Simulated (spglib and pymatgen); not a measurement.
## NdPbAu: a form to analyse

```
NdPbAu
1.0
    4.89453     0.00000     0.00000
   -2.44726     4.23879     0.00000
    0.00000     0.00000     7.70664
Nd Pb Au
2 2 2
Cartesian
  0.00000   0.00000   0.00000
  0.00000   0.00000   3.85332
  2.44726   1.41293   1.92666
  0.00000   2.82586   5.77998
  2.44726   1.41293   5.77998
  0.00000   2.82586   1.92666
```

What is the symmetry of this crystal? Give space group, standard cell and sites.

Hexagonal, point group 6/mmm, Pearson symbol hP6; the primitive cell holds 6 atoms. Sites, in one of the equivalent choices of origin:

Space group P6₃/mmc (No. 194); a = b = 4.895 Å, c = 7.707 Å, α = β = 90.00°, γ = 120.00°

```json
[
 {"atom": "Nd", "site": "2a", "symmetry": "-3m.", "x": "0.0000", "y": "0.0000", "z": "0.0000"},
 {"atom": "Pb", "site": "2d", "symmetry": "-6m2", "x": "0.6667", "y": "0.3333", "z": "0.2500"},
 {"atom": "Au", "site": "2c", "symmetry": "-6m2", "x": "0.3333", "y": "0.6667", "z": "0.2500"}
]
```

Coordinates from mp-1018825 of the Materials Project (computed, not measured). (spglib and pymatgen; tolerance 0.01 Å.)
